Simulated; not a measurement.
HAlFS, SMILES `[F][Al-][SH]` (lower singlet; F–Al–S–H torsion 0°) (charge -1, multiplicity 1). This singlet lies 1.76 eV below the relaxed triplet at the level frozen-core CCSD(T)/aug-cc-pVTZ // PBE0-D3(BJ)/def2-TZVPD.

Calculation: LDA/aug-cc-pVTZ // PBE0-D3(BJ)/def2-TZVPD.

Input for the program:
```yaml
crystal:
  periodic: [false, false, false]
  atoms:
    - { symbol: F, position_ang: [1.479309, -0.774978, -0.110449] }
    - { symbol: Al, position_ang: [1.056685, 0.891028, 0.018909] }
    - { symbol: S, position_ang: [-1.311242, 0.611236, 0.093444] }
    - { symbol: H, position_ang: [-1.224753, -0.727288, -0.001904] }
basis:
  gaussian: { orbitals: aug-cc-pVTZ }
hamiltonian:
  xc: lda
total_charge: -1
```

Output:

```
Functional definition: SPW92
959 factors; their error is unknown
mean field evaluation 1: about -20086.1620 eV, gradient 3.5e1 eV
mean field evaluation 2: about -20080.5123 eV, gradient 7.3e1 eV
mean field evaluation 4: about -20088.2019 eV, gradient 2.9e0 eV
mean field evaluation 8: about -20088.2272 eV, gradient 3.8e-2 eV
mean field evaluation 16: about -20088.1993 eV, gradient 2.3e-5 eV
mean field -20088.19933473 eV, -738.2277092808 hartree, gradient 2.3e-5 eV, S^2 0.000000; 0 other end points of the search recorded, 0 dependent functions left out
reference -20088.19937670 eV, -738.2277108232 hartree; 20, 20 occupied and 149, 149 virtual orbitals, 959 factors
Total energy: -20088.19937670 eV, -738.2277108232 hartree
```
